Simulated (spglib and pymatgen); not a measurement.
Film: Ca3Tl5, Cmcm (No. 63), a = 10.3631 Å, b = 8.2474 Å, c = 10.7208 Å, α = β = γ = 90.00°.

Substrate: Cu, Fm-3m (No. 225), a = b = c = 3.5774 Å, α = β = γ = 90.00°; face (001).

### Question
Find a small coincidence cell for low-index faces of Ca3Tl5 on Cu (001), and its misfit.

### Answer
One answer among several that fit: lattice matching after Zur and McGill, cells up to 250 Å², about 3 % in length and 1 % in angle, strain as put on the film; geometry alone, chemistry at the interface ignored.

| film face | film meshes | substrate meshes | area (Å²) | side 1 (Å) | side 2 (Å) | angle (°) | strain 1 (%) | strain 2 (%) |
|---|---|---|---|---|---|---|---|---|
| (100) | none | – | – | – | – | – | – | – |
| (010) | 1 | 17 | 108.8 | 10.43 | 10.43 | 90.0 | +0.6 | -2.7 |
| (001) | 5 | 32 | 204.8 | 10.12 | 20.86 | 76.0 | -2.4 | -1.9 |
| (110) | none | – | – | – | – | – | – | – |

Cu: The structure is the DFT-relaxed one (GGA, GGA+U or r2SCAN) of Materials Project entry mp-30.

The structure is the DFT-relaxed one (GGA, GGA+U or r2SCAN) of Materials Project entry mp-1189230. (spglib and pymatgen; tolerance 0.01 Å.)
